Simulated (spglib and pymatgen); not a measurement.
This cell was written in a non-standard basis with a shifted origin.

```
CELL_PARAMETERS angstrom
      3.65081     5.69253    -1.01491
      3.24162    -1.69776     2.13812
      2.53604    -2.69322    -5.98343
ATOMIC_POSITIONS crystal
  Lu 0.81212 0.43460 0.99159
  Lu 0.31212 0.43460 0.86897
  Lu 0.29144 0.93460 0.49159
  Lu 0.79144 0.93460 0.36897
  Ru 0.14670 0.43460 0.24461
  Ru 0.95686 0.93460 0.74461
  Ru 0.45686 0.93460 0.11595
  Ru 0.64670 0.43460 0.61595
  Si 0.10256 0.93460 0.07310
  Si 0.50100 0.43460 0.28746
  Si 0.00100 0.43460 0.57310
  Si 0.60256 0.93460 0.78746
```

Problem. Determine the space group and list the independent atoms.

Solution. Orthorhombic, point group mmm, Pearson symbol oP12; the primitive cell holds 12 atoms. Sites, in one of the equivalent choices of origin:

Space group Pnma (No. 62); a = 6.8384 Å, b = 4.2382 Å, c = 7.0346 Å, α = β = γ = 90.00°

```json
[
 {"atom": "Lu", "site": "4c", "symmetry": ".m.", "x": "0.0103", "y": "0.2500", "z": "0.1887"},
 {"atom": "Si", "site": "4c", "symmetry": ".m.", "x": "0.1992", "y": "0.2500", "z": "0.6072"},
 {"atom": "Ru", "site": "4c", "symmetry": ".m.", "x": "0.1551", "y": "0.7500", "z": "0.4357"}
]
```

The structure is the DFT-relaxed one (GGA, GGA+U or r2SCAN) of Materials Project entry mp-754955. Worked out with spglib and pymatgen to 0.01 Å.
